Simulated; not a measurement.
# N on Al(111): change of the work function

How does N on the fcc site change the work function of Al(111) as the layer fills?

Program: an electronic-structure code. Level of theory: plane-wave DFT, PBE, built-in PAW. Results are calculated unless marked as measured.

**1. Set-up**

The cell holds 4 atoms: 4 Al. Its edges and angles: a = 2.864 Å, b = 2.864 Å, c = 25.015 Å, α = 90.0°, β = 90.0°, γ = 60.0°. Vacuum lies along c.

**2. The clean slab**

The bare slab comes first, as the zero from which every change is counted. The two lowest layers are held at bulk places and the upper ones relax. The dipole correction removes the false field that a one-sided slab makes across the periodic vacuum, so each face gets a flat vacuum level of its own.

The input, input.yaml:

```yaml
crystal:
  lattice:
    - [2.8637824638, 0.0, 0.0]
    - [1.4318912319, 2.4801083646, 0.0]
    - [0.0, 0.0, 25.0148057707]
  atoms:
    - { symbol: Al, position: [0.0, 0.0, 0.3597869231] }
    - { symbol: Al, position: [0.3333333333, 0.3333333333, 0.4532623077] }
    - { symbol: Al, position: [0.6666666667, 0.6666666667, 0.5467376923] }
    - { symbol: Al, position: [0.0, 0.0, 0.6402130769] }
kpoints:
  mp_grid: { grid: [12, 12, 1] }
hamiltonian:
  xc: pbe
scf:
  occupations: { method: fermi_dirac, width: 0.1 }
  convergence: { dr2_threshold: 1.0e-08 }
efield:
  axis: 3
  dipole_correction: true
  ramp_position: 0.97
  ramp_width: 0.06
relax:
  f_tol: 0.02
  max_steps: 60
  constraints: [{ sites: [0, 1] }]
output:
  write_potential: true
  write_density: true
  volumetric_format: npy
```

Launch:

```console
dft run input.yaml --threads 2 --pin off --max-ram 3072MiB --backend cpu --events-out ev --progress --plain --runs-dir out
```

Numbers of over 12 decimals in the logs are rounded to 6 here.

Output:

```text
Engine: dft, aarch64-unknown-linux-gnu
Pseudopotentials: kind: paw
Pseudopotential: Al, paw, valence charge 3, recommended cutoff 420 eV (normal), Al.paw
Functional definition: PBE
  parameter kappa = 0.804
  parameter beta = 0.066725
  exchange = pbe_x(kappa = kappa, mu = beta*pi^2/3)
  correlation = pbe_c(beta = beta)
Crystal: 4 atoms, lattice volume = 177.667 Å³
Basis set: ecut = 420 eV, 3467 PW (Γ), exchange–correlation on 40×40×360 points (8 copies of the dense FFT grid, shifted against one another)
Bands: 10, of which v1, the nominal top of the filled ones, is band 6 counted from 1 (5 counted from 0)
Symmetry: 6 space group operations
k-points: 19 of 144 (time reversal used)
Non-local potential: Al, projectors of the file, l = 0: 2, l = 1: 2, l = 2: 1
PAW form: soft (Blöchl's): semilocal exchange-correlation on the pseudo side does not see the compensation charge
PAW one-centre angular grid: Al, 110 points (default); XC on 64 Gauss nodes
Initial density: superposition of atomic densities (neutral atoms: chi_scale 0, normalization atom), corrected by the library's trained network
Initial wavefunctions: pseudopotential atomic-orbital guess
Functional: x = pbe(κ = 0.804, μ = 0.219515), c = pbe(β = 0.066725)
SCF iter   1: F=—  HF=-2149.281065 eV  |F-HF|=—  |Δ(HF+E_count)|=         —  Δρ=1.37e-3  dr2=4.13e-2  ethr=1.77e-3  p=-0.000 e·Å  D=-1.79e-14 V/Å  ΔV_dip=0.00 eV  dr2_dipole=1.23e-6  V_vac-E_F(+/−)=3.96/3.96 eV  ⟨swp⟩=8.2  Hψ=1709  notcnv=0
efield: sawtooth ramp at fractional position 0.9700 (set: `efield.ramp_position`, or a place that a band, a saddle search or an elastic batch's reference lends), width 0.0600; the density the first Hamiltonian is built on has a dipole p = -0.000 e·Å; the dipole correction subtracts the counter field D = -1.79e-14 V/Å, which shifts the + side's vacuum level by +0.00 eV against the − side's; the planar-averaged density in the ramp window peaks in size at 6.8e-6 e/Å³
preconditioner: auto → LDOS  [metal: Δε(μ)=0.035 eV  Ē_g=6.481 eV  σ=0.100 eV  W_gap=0.09  n_scr=12 (ndim 8)  ℏωp=9.7 eV  f_vac=0.517  D(μ)=1.93/eV (n_scr^D=10)  β→1.0]
SCF iter   2: F=—  HF=-2149.278663 eV  |F-HF|=—  |Δ(HF+E_count)|=   2.40e-3  Δρ=4.15e-4  dr2=5.50e-4  ethr=3.44e-4  p=-0.000 e·Å  D=-2.16e-5 V/Å  ΔV_dip=0.00 eV  dr2_dipole=9.76e-7  V_vac-E_F(+/−)=4.05/4.05 eV  ⟨swp⟩=1.4  Hψ=364  notcnv=0
SCF iter   3: F=—  HF=-2149.278781 eV  |F-HF|=—  |Δ(HF+E_count)|=   1.18e-4  Δρ=1.46e-4  dr2=1.74e-4  ethr=4.59e-6  p=-0.000 e·Å  D=-1.13e-5 V/Å  ΔV_dip=0.00 eV  dr2_dipole=2.70e-9  V_vac-E_F(+/−)=4.05/4.05 eV  ⟨swp⟩=2.3  Hψ=349  notcnv=0
SCF iter   4: F=—  HF=-2149.278775 eV  |F-HF|=—  |Δ(HF+E_count)|=   6.37e-6  Δρ=2.72e-5  dr2=6.01e-6  ethr=1.45e-6  p=-0.000 e·Å  D=-4.98e-6 V/Å  ΔV_dip=0.00 eV  dr2_dipole=2.16e-9  V_vac-E_F(+/−)=4.05/4.05 eV  ⟨swp⟩=2.6  Hψ=311  notcnv=0
SCF iter   5: F=—  HF=-2149.278723 eV  |F-HF|=—  |Δ(HF+E_count)|=   5.23e-5  Δρ=8.22e-6  dr2=2.22e-7  ethr=5.01e-8  p=-0.000 e·Å  D=-2.02e-6 V/Å  ΔV_dip=0.00 eV  dr2_dipole=6.55e-11  V_vac-E_F(+/−)=4.05/4.05 eV  ⟨swp⟩=2.3  Hψ=315  notcnv=0
SCF iter   6: F=—  HF=-2149.278723 eV  |F-HF|=—  |Δ(HF+E_count)|=   3.20e-7  Δρ=1.90e-6  dr2=2.67e-8  ethr=1.85e-9  p=-0.000 e·Å  D=-6.70e-7 V/Å  ΔV_dip=0.00 eV  dr2_dipole=6.04e-14  V_vac-E_F(+/−)=4.05/4.05 eV  ⟨swp⟩=2.4  Hψ=314  notcnv=0
SCF iter   7: F=-2149.278723 eV  HF=-2149.278723 eV  |F-HF|=4.17e-9  |Δ(HF+E_count)|=   1.69e-8  Δρ=3.93e-7  dr2=9.44e-10  ethr=8.33e-11  p=-0.000 e·Å  D=-5.94e-8 V/Å  ΔV_dip=0.00 eV  dr2_dipole=3.99e-16  V_vac-E_F(+/−)=4.05/4.05 eV  ⟨swp⟩=9.1  Hψ=1233  notcnv=0
SCF 1 converged in 7 iterations: F = -2149.278723 eV  dr2 = 9.44e-10
  greatest PAW one-centre occupation: 0.462 electrons in one spin orbital (limit 2), on the Al atom at site 0 (counted from 0), in its partial waves of l = 0
relax step   1: F+E_penalty+E_count = -2149.27872285 eV  Δ(F+E_penalty+E_count) = +0.000e0 eV  max|allowed force component| = 1.320e-1 eV/Å  Δτ_max = 0.0000 Å  (7 SCF iters, accepted)
Initial density: handed on by an earlier stage of this run
Initial wavefunctions: those handed on with the density
iter 1 solved again at ethr=3.27e-4 eV; its pass at ethr=3.10e-3 eV (dr2=3.92e-2 eV) is discarded
SCF iter   1: F=—  HF=-2149.285075 eV  |F-HF|=—  |Δ(HF+E_count)|=         —  Δρ=1.34e-3  dr2=3.83e-2  ethr=3.27e-4  p=-0.000 e·Å  D=-6.16e-8 V/Å  ΔV_dip=0.00 eV  dr2_dipole=4.72e-3  V_vac-E_F(+/−)=4.05/4.05 eV  ⟨swp⟩=1.2  Hψ=1170  notcnv=0
efield: sawtooth ramp at fractional position 0.9700 (set: `efield.ramp_position`, or a place that a band, a saddle search or an elastic batch's reference lends), width 0.0600; the density the first Hamiltonian is built on has a dipole p = -0.000 e·Å; the dipole correction subtracts the counter field D = -6.16e-8 V/Å, which shifts the + side's vacuum level by +0.00 eV against the − side's; the planar-averaged density in the ramp window peaks in size at 1.7e-7 e/Å³
preconditioner: auto → LDOS  [metal: Δε(μ)=0.063 eV  Ē_g=6.503 eV  σ=0.100 eV  W_gap=0.15  n_scr=12 (ndim 8)  ℏωp=9.7 eV  f_vac=0.521  D(μ)=1.95/eV (n_scr^D=10)  β→1.0]
SCF iter   2: F=—  HF=-2149.281981 eV  |F-HF|=—  |Δ(HF+E_count)|=   3.09e-3  Δρ=4.25e-4  dr2=1.25e-3  ethr=3.19e-4  p=0.000 e·Å  D=1.81e-7 V/Å  ΔV_dip=-0.00 eV  dr2_dipole=2.59e-4  V_vac-E_F(+/−)=4.03/4.03 eV  ⟨swp⟩=2.1  Hψ=258  notcnv=0
SCF iter   3: F=—  HF=-2149.281851 eV  |F-HF|=—  |Δ(HF+E_count)|=   1.31e-4  Δρ=1.92e-4  dr2=2.96e-4  ethr=1.04e-5  p=0.000 e·Å  D=6.48e-5 V/Å  ΔV_dip=-0.00 eV  dr2_dipole=1.61e-6  V_vac-E_F(+/−)=4.02/4.02 eV  ⟨swp⟩=2.4  Hψ=337  notcnv=0
SCF iter   4: F=—  HF=-2149.281824 eV  |F-HF|=—  |Δ(HF+E_count)|=   2.69e-5  Δρ=2.12e-5  dr2=3.32e-6  ethr=2.46e-6  p=0.000 e·Å  D=8.41e-5 V/Å  ΔV_dip=-0.00 eV  dr2_dipole=8.91e-8  V_vac-E_F(+/−)=4.02/4.02 eV  ⟨swp⟩=2.3  Hψ=272  notcnv=0
SCF iter   5: F=—  HF=-2149.281817 eV  |F-HF|=—  |Δ(HF+E_count)|=   7.07e-6  Δρ=7.09e-6  dr2=1.96e-7  ethr=2.77e-8  p=0.000 e·Å  D=7.28e-5 V/Å  ΔV_dip=-0.00 eV  dr2_dipole=1.98e-8  V_vac-E_F(+/−)=4.02/4.02 eV  ⟨swp⟩=2.4  Hψ=343  notcnv=0
SCF iter   6: F=—  HF=-2149.281817 eV  |F-HF|=—  |Δ(HF+E_count)|=   1.41e-7  Δρ=1.35e-6  dr2=1.11e-8  ethr=1.64e-9  p=0.000 e·Å  D=6.54e-5 V/Å  ΔV_dip=-0.00 eV  dr2_dipole=2.52e-11  V_vac-E_F(+/−)=4.02/4.02 eV  ⟨swp⟩=2.5  Hψ=297  notcnv=0
SCF iter   7: F=-2149.281817 eV  HF=-2149.281817 eV  |F-HF|=2.27e-9  |Δ(HF+E_count)|=   5.33e-9  Δρ=3.42e-7  dr2=8.96e-10  ethr=8.33e-11  p=0.000 e·Å  D=6.31e-5 V/Å  ΔV_dip=-0.00 eV  dr2_dipole=4.00e-14  V_vac-E_F(+/−)=4.02/4.02 eV  ⟨swp⟩=9.1  Hψ=1237  notcnv=0
SCF 2 converged in 7 iterations: F = -2149.281817 eV  dr2 = 8.96e-10
  greatest PAW one-centre occupation: 0.463 electrons in one spin orbital (limit 2), on the Al atom at site 3 (counted from 0), in its partial waves of l = 0
relax step   2: F+E_penalty+E_count = -2149.28181683 eV  Δ(F+E_penalty+E_count) = -3.094e-3 eV  max|allowed force component| = 5.697e-2 eV/Å  Δτ_max = 0.0619 Å  (7 SCF iters, accepted)
SCF iter   1: F=—  HF=-2149.282212 eV  |F-HF|=—  |Δ(HF+E_count)|=         —  Δρ=2.15e-4  dr2=1.06e-3  ethr=4.10e-5  p=0.000 e·Å  D=6.31e-5 V/Å  ΔV_dip=-0.00 eV  dr2_dipole=1.83e-4  V_vac-E_F(+/−)=4.02/4.02 eV  ⟨swp⟩=2.3  Hψ=665  notcnv=0
efield: sawtooth ramp at fractional position 0.9700 (set: `efield.ramp_position`, or a place that a band, a saddle search or an elastic batch's reference lends), width 0.0600; the density the first Hamiltonian is built on has a dipole p = 0.000 e·Å; the dipole correction subtracts the counter field D = 6.31e-5 V/Å, which shifts the + side's vacuum level by -0.00 eV against the − side's; the planar-averaged density in the ramp window peaks in size at 5.2e-8 e/Å³
preconditioner: auto → LDOS  [metal: Δε(μ)=0.068 eV  Ē_g=6.492 eV  σ=0.100 eV  W_gap=0.16  n_scr=12 (ndim 8)  ℏωp=9.7 eV  f_vac=0.520  D(μ)=1.91/eV (n_scr^D=10)  β→1.0]
SCF iter   2: F=—  HF=-2149.282107 eV  |F-HF|=—  |Δ(HF+E_count)|=   1.06e-4  Δρ=1.28e-4  dr2=8.40e-5  ethr=8.83e-6  p=0.000 e·Å  D=7.97e-5 V/Å  ΔV_dip=-0.00 eV  dr2_dipole=8.16e-7  V_vac-E_F(+/−)=4.02/4.02 eV  ⟨swp⟩=1.6  Hψ=363  notcnv=0
SCF iter   3: F=—  HF=-2149.282096 eV  |F-HF|=—  |Δ(HF+E_count)|=   1.10e-5  Δρ=2.29e-5  dr2=9.95e-6  ethr=7.00e-7  p=-0.000 e·Å  D=-1.38e-5 V/Å  ΔV_dip=0.00 eV  dr2_dipole=1.95e-6  V_vac-E_F(+/−)=4.02/4.02 eV  ⟨swp⟩=2.7  Hψ=381  notcnv=0
SCF iter   4: F=—  HF=-2149.282096 eV  |F-HF|=—  |Δ(HF+E_count)|=   1.36e-7  Δρ=5.61e-6  dr2=6.74e-7  ethr=8.29e-8  p=-0.000 e·Å  D=-3.55e-5 V/Å  ΔV_dip=0.00 eV  dr2_dipole=1.17e-7  V_vac-E_F(+/−)=4.02/4.02 eV  ⟨swp⟩=1.4  Hψ=224  notcnv=0
SCF iter   5: F=-2149.282096 eV  HF=-2149.282096 eV  |F-HF|=7.76e-9  |Δ(HF+E_count)|=   4.75e-8  Δρ=9.72e-7  dr2=3.57e-9  ethr=8.33e-11  p=-0.000 e·Å  D=-4.17e-5 V/Å  ΔV_dip=0.00 eV  dr2_dipole=5.02e-10  V_vac-E_F(+/−)=4.02/4.02 eV  ⟨swp⟩=8.5  Hψ=1456  notcnv=0
SCF 3 converged in 5 iterations: F = -2149.282096 eV  dr2 = 3.57e-9
  greatest PAW one-centre occupation: 0.463 electrons in one spin orbital (limit 2), on the Al atom at site 0 (counted from 0), in its partial waves of l = 0
relax step   3: F+E_penalty+E_count = -2149.28209604 eV  Δ(F+E_penalty+E_count) = -2.792e-4 eV  max|allowed force component| = 2.389e-3 eV/Å  Δτ_max = 0.0093 Å  (5 SCF iters, accepted)
NSCF: frozen V_eff on 19 k-points
the band table was solved once a step of the walk had ended and its energy, with any forces and stress, was formed, with the checks that follow a solve (2032 applications of the Hamiltonian). They found nothing against the state; the energy, forces and stress were not computed again (output.eigenvalues in the input reference)
WARN: The input density's exchange-correlation potential varies sharply where the density is thin. Do not read a vacuum level from v_tot or v_xc, or from such a field of the output density. On a cell that repeats whose density bears no net charge and no dipole along the vacuum's axis use v_es (v_loc + v_h of the components); under efield.dipole_correction with no amplitude use v_es + v_field, which holds any external [...]
SCF converged after 5 iterations
Free energy (F): -2149.282096 eV
Harris-Foulkes:  -2149.282096 eV  (|F-HF|=7.76e-9)
Internal energy: -2149.219587 eV  (E = F + TS)
E sigma→0 (E₀):  -2149.250841 eV
Entropy (-TS):   -0.062509 eV (-15.627 meV/atom)
Fermi energy:    0.479266 eV
Dipole field:    D = -0.000074 V/Å  (p = -0.000072 e·Å, saw-weighted, corrected)
Work function:   Φ+ = 4.0205 eV   Φ− = 4.0187 eV
Levels:          The Fermi level and band energies are counted from a zero that moves with the ramp; work functions are not
--- Per-component energies (eV) ---
  E_band       = -44.413710
  E_kinetic    = 87.546439
  E_local      = -3014.590169  (includes V_loc(G=0)·N_el)
  E_nonlocal   = 41.703702
  E_hartree    = 1484.218618
  E_xc         = -156.809171
  E_vxc        = -112.957825  (∫ρ·V_xc dr)
  E_paw        = -1869.225999  (= ΣΔE_a)
  E_vpaw       = -14.554873  (= ΣTr[D̂ρ^β])
  E_aug_tail   = -0.000009  (compensation charges beyond the density's cutoff)
  E_efield     = 0.000000  (sawtooth field / dipole correction)
  E_vefield    = -0.000024  (∫n·V_field dr)
  E_ewald      = 1277.937003
  E_smearing   = -0.062509  (= −TS)
  E_closure    = 0.000000  (closes the sum)
  Σ components = -2149.282096   (vs F -2149.282096, Δ=0.00e0)
--- Forces (eV/Å), atoms counted from 1 ---
  atom   1  Al     0.00000000     0.00000000     0.01001899
  atom   2  Al    -0.00000000     0.00000000    -0.01099803
  atom   3  Al    -0.00000000     0.00000000    -0.00139940
  atom   4  Al    -0.00000000    -0.00000000     0.00238924
  max |Σ_I F_I| component: 1.08e-5 eV/Å
--- Band table (eV; the first three rows and the last of 19) ---
  k-point 0: bands = ["-10.3221", "-9.2285", "-7.6200", "-5.3461", "-2.8883", "0.0394", "2.5925", "4.0136", "4.4355", "5.4494"]
  k-point 1: bands = ["-10.1555", "-9.0628", "-7.4556", "-5.1818", "-2.7320", "0.1950", "2.7478", "4.1769", "4.6017", "5.6108"]
  k-point 2: bands = ["-9.6568", "-8.5668", "-6.9634", "-4.6912", "-2.2635", "0.6555", "3.1920", "4.6420", "5.0801", "5.6506"]
  k-point 18: bands = ["-2.6054", "-2.5276", "-2.5272", "-1.6010", "-1.5972", "-1.4746", "-0.1635", "-0.1632", "0.8321", "2.3628"]
--- Relaxed structure (3 steps of the walk, 3 accepted, 0 SCFs on fresh bases) ---
  F+E_penalty+E_count = -2149.28209604 eV   max|allowed force component| = 2.389e-3 eV/Å
  atoms:
    - { symbol: Al, position: [0.0, 0.0, 0.3597869231] }
    - { symbol: Al, position: [0.333333, 0.333333, 0.453262] }
    - { symbol: Al, position: [0.666667, 0.666667, 0.544636] }
    - { symbol: Al, position: [0, 0, 0.637923] }
```

Wall time 4.1 s (2 threads of Arm Neoverse V2, shared host); peak memory 0.35 GiB; 8 s of CPU time.

Step by step:

| step | energy less that of the first step (eV) | largest force component (eV/Å) |
| --- | --- | --- |
| 1 | 0.0000 | 0.1320 |
| 2 | -0.0031 | 0.0570 |
| 3 | -0.0034 | 0.0024 |

Forces are held to the 6 operations that the run works with; a distortion that breaks them can't arise in this run.

The atoms that moved most (Å):

| atom | dx | dy | dz | length |
| --- | --- | --- | --- | --- |
| Al4 | 0.000 | 0.000 | -0.057 | 0.057 |
| Al3 | 0.000 | 0.000 | -0.053 | 0.053 |

This step gave:

```
energy at zero smearing   : -2149.2508 eV
work function, upper face : 4.021 eV
dipole along the normal   : -7.24e-5 e·Å
```

Running mean over 2.338 Å of the planar mean; the ramp of the sawtooth is left out. The electron's electrostatic potential energy less the Fermi level by z:

| z (Å) | electron's electrostatic potential energy less the Fermi level (eV) |
| --- | --- |
| 3.5 | 4.02 |
| 4.0 | 4.02 |
| 4.5 | 4.02 |
| 5.0 | 4.01 |
| 5.5 | 3.99 |
| 6.0 | 3.92 |
| 6.5 | 3.69 |
| 7.0 | 2.91 |
| 7.5 | 0.996 |
| 8.0 | -1.37 |
| 8.5 | -3.48 |
| 9.0 | -4.40 |
| 9.5 | -4.56 |
| 10.0 | -4.58 |
| 10.5 | -4.60 |
| 11.0 | -4.61 |
| 11.5 | -4.65 |
| 12.0 | -4.78 |
| 12.5 | -4.81 |
| 13.0 | -4.77 |
| 13.5 | -4.65 |
| 14.0 | -4.62 |
| 14.5 | -4.62 |
| 15.0 | -4.59 |
| 15.5 | -4.56 |
| 16.0 | -4.37 |
| 16.5 | -3.33 |
| 17.0 | -1.17 |
| 17.5 | 1.19 |
| 18.0 | 3.02 |
| 18.5 | 3.72 |
| 19.0 | 3.93 |
| 19.5 | 3.99 |
| 20.0 | 4.01 |
| 20.5 | 4.02 |
| 21.0 | 4.02 |
| 21.5 | 4.02 |

The relaxation took 3 steps and lowered the energy by 0.0034 eV; the largest force on the free atoms ends at 0.0024 eV/Å.

The work function of the upper face is 4.02 eV.

(Continued in part 2 of 3.)

[Logs are printed without paths, hosts, clocks, repeated set-up lines and the standing remarks that a program may print on its own settings, such as how far it seeks lower states.]

[Hosts, paths, dates, database ids (printed as entryN), source tags and the programs' standing remarks are cut or masked in the printed files.]

[Maps of the electrostatic potential energy from the program leave out the sawtooth potential of an applied field or a dipole correction, so their vacuum need not be flat; planar profiles and work functions include it.]
